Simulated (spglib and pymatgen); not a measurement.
# PrGeRh structure problem

Space group Pnma (No. 62); a = 7.2871 Å, b = 4.5211 Å, c = 7.3953 Å, α = β = γ = 90.00°

| atom | site | symmetry | x | y | z |
|---|---|---|---|---|---|
| Pr | 4c | .m. | 0.0206 | 0.7500 | 0.1941 |
| Ge | 4c | .m. | 0.3184 | 0.2500 | 0.0880 |
| Rh | 4c | .m. | 0.1878 | 0.2500 | 0.4118 |

**Question.** Which reflections appear in the electron diffraction pattern down [011]?

**Answer.** one of each Friedel pair, out to 0.73 1/Å (kinematic intensities, thin crystal, no double diffraction; above 0.5 % of the strongest):

```tsv
hkl	g (1/Å)	d (Å)	I (%)
0 1 -1	0.259	3.857	6.8
200	0.274	3.644	0.7
1 1 -1	0.293	3.409	2.9
1 -1 1	0.293	3.409	2.9
2 1 -1	0.378	2.649	100
2 -1 1	0.378	2.649	100
0 2 -2	0.518	1.929	0.7
400	0.549	1.822	17
2 2 -2	0.587	1.705	31
2 -2 2	0.587	1.705	31
4 1 -1	0.607	1.647	16
4 -1 1	0.607	1.647	16
3 2 -2	0.662	1.510	2.7
3 -2 2	0.662	1.510	2.7
5 1 -1	0.733	1.363	0.6
5 -1 1	0.733	1.363	0.6
```

The structure is the DFT-relaxed one (GGA, GGA+U or r2SCAN) of Materials Project entry mp-1095680. (spglib and pymatgen; tolerance 0.01 Å.)
